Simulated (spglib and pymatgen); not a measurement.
```cif
data_Cr4Nd4Se12
_chemical_formula_sum 'Nd4 Cr4 Se12'
_space_group_name_H-M_alt 'Pnma'
_space_group_IT_number 62
_space_group_name_Hall '-P 2ac 2n'
_cell_length_a 8.16612
_cell_length_b 3.95626
_cell_length_c 13.72166
_cell_angle_alpha 90.000
_cell_angle_beta 90.000
_cell_angle_gamma 90.000
loop_
_atom_site_label
_atom_site_type_symbol
_atom_site_symmetry_multiplicity
_atom_site_Wyckoff_symbol
_atom_site_fract_x
_atom_site_fract_y
_atom_site_fract_z
_atom_site_occupancy
Nd1 Nd 4 c 0.09449 0.25000 0.82820 1
Cr1 Cr 4 c 0.33914 0.25000 0.05116 1
Se1 Se 4 c 0.01371 0.75000 0.39116 1
Se2 Se 4 c 0.34230 0.25000 0.49414 1
Se3 Se 4 c 0.19042 0.25000 0.21157 1
```

Compute the powder pattern for neutron radiation (λ = 1.5401 Å).

Simulated powder pattern, neutron, λ = 1.5401 Å (kinematic, ideal powder, no thermal factors, coherent scattering alone; the 30 strongest lines at most, above 1 %, up to 2θ = 90°):

```csv
2θ (°),d (Å),I/Imax (%),hkl
29.83,2.992,13,(013)
31.81,2.810,66,(113)
32.14,2.782,59,(211)
33.53,2.670,24,(301)
34.10,2.626,32,(204)
34.12,2.625,100,(212)
34.44,2.601,48,(105)
35.44,2.530,12,(302)
39.94,2.255,27,(015)
45.82,1.978,51,(020)
48.44,1.877,14,(314)
52.09,1.754,18,(412)
53.29,1.717,27,(117)
54.34,1.686,13,(413)
57.49,1.601,15,(316)
57.96,1.589,18,(321)
58.33,1.580,26,(224)
58.56,1.575,39,(125)
59.78,1.545,17,(118)
62.97,1.474,26,(512)
63.26,1.468,14,(218)
65.61,1.421,14,(416)
69.16,1.357,12,(423)
70.75,1.330,22,(309)
73.94,1.280,16,(1 1 10)
75.90,1.252,16,(133)
76.08,1.250,15,(231)
77.19,1.234,27,(232)
79.30,1.207,15,(426)
88.47,1.104,35,(329)
```

Structure: Materials Project mp-864797, relaxed with DFT. (spglib and pymatgen; tolerance 0.01 Å.)
